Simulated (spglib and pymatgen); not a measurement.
```cif
data_Cu20La4Sn4
_chemical_formula_sum 'La4 Cu20 Sn4'
_space_group_name_H-M_alt 'Pnma'
_space_group_IT_number 62
_space_group_name_Hall '-P 2ac 2n'
_cell_length_a 8.35088
_cell_length_b 5.06094
_cell_length_c 10.64655
_cell_angle_alpha 90.000
_cell_angle_beta 90.000
_cell_angle_gamma 90.000
loop_
_space_group_symop_operation_xyz
  'x, y, z'
  '-x, -y, -z'
  '-x+1/2, -y, z+1/2'
  'x+1/2, y, -z+1/2'
  'x+1/2, -y+1/2, -z+1/2'
  '-x+1/2, y+1/2, z+1/2'
  '-x, y+1/2, -z'
  'x, -y+1/2, z'
loop_
_atom_site_label
_atom_site_type_symbol
_atom_site_symmetry_multiplicity
_atom_site_Wyckoff_symbol
_atom_site_fract_x
_atom_site_fract_y
_atom_site_fract_z
_atom_site_occupancy
La1 La 4 c 0.24405 0.75000 0.05931 1
Cu1 Cu 4 c 0.32204 0.25000 0.24396 1
Cu2 Cu 8 d 0.06983 0.00074 0.31200 1
Cu3 Cu 4 c 0.42070 0.25000 0.01609 1
Cu4 Cu 4 c 0.06555 0.25000 0.10828 1
Sn1 Sn 4 c 0.14103 0.25000 0.86090 1
```

### Question
List the strongest reflections for Ag Kα radiation (λ = 0.560885 Å).

### Answer
Simulated powder pattern, Ag Kα, λ = 0.560885 Å (kinematic, ideal powder, no thermal factors, no anomalous dispersion; the 30 strongest lines at most, above 1 %, up to 2θ = 30°):

| 2θ (°) | d (Å) | I/Imax (%) | hkl |
|---|---|---|---|
| 10.44 | 3.083 | 8.4 | (211) |
| 11.08 | 2.906 | 30 | (013) |
| 11.73 | 2.744 | 30 | (113) |
| 12.70 | 2.536 | 44 | (104) |
| 12.73 | 2.530 | 40 | (020) |
| 13.06 | 2.467 | 19 | (302) |
| 13.51 | 2.385 | 67 | (213) |
| 13.55 | 2.377 | 100 | (311) |
| 13.64 | 2.361 | 9.9 | (121) |
| 14.10 | 2.285 | 21 | (022) |
| 14.53 | 2.217 | 21 | (312) |
| 14.89 | 2.164 | 21 | (220) |
| 15.20 | 2.121 | 43 | (221) |
| 15.62 | 2.063 | 30 | (105) |
| 15.71 | 2.052 | 60 | (214) |
| 15.74 | 2.049 | 29 | (401) |
| 16.12 | 2.000 | 55 | (123) |
| 18.01 | 1.791 | 8.8 | (124) |
| 21.10 | 1.531 | 13 | (324) |
| 22.54 | 1.435 | 16 | (117)+(316) |
| 22.60 | 1.431 | 32 | (126)+(233) |
| 22.62 | 1.430 | 43 | (331)+(415) |
| 22.87 | 1.415 | 8.8 | (504) |
| 24.01 | 1.348 | 45 | (522)+(234) |
| 24.80 | 1.306 | 7.9 | (416)+(135) |
| 25.61 | 1.265 | 17 | (040) |
| 27.29 | 1.189 | 17 | (622) |
| 28.68 | 1.132 | 7.8 | (144) |
| 29.08 | 1.117 | 9.0 | (435) |
| 29.38 | 1.106 | 11 | (427) |

The structure is the DFT-relaxed one (GGA, GGA+U or r2SCAN) of Materials Project entry mp-1211431. (spglib and pymatgen; tolerance 0.01 Å.)
